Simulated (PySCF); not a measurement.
Gas-phase reaction: 3 SF₂ + H₂S ⇌ 2 SF₃ + H₂S₂

Computed with PySCF and rigid-rotor harmonic-oscillator thermochemistry at 1 bar. † marks an energy on the PBE0/def2-TZVP geometry and frequencies; other levels use their own. 6-31G* has spherical d functions here. Open shells (unrestricted): SF₃ (multiplicity 2); the rest are closed-shell singlets. B3LYP is the form with VWN-RPA correlation.

HF/def2-TZVP† gives ΔH°(298 K) = 76 kJ.

Task: What do BLYP/def2-TZVP†, B3LYP/6-31G*, LDA/def2-TZVP† give?

Result: BLYP/def2-TZVP†: -29 kJ; B3LYP/6-31G*: 10 kJ; LDA/def2-TZVP†: -101 kJ. For scale, ΔH°(298 K) is 76 kJ at this level, 15 kJ at ωB97M-V/def2-TZVP†, and runs from -147 to 107 kJ over the 20 levels computed.
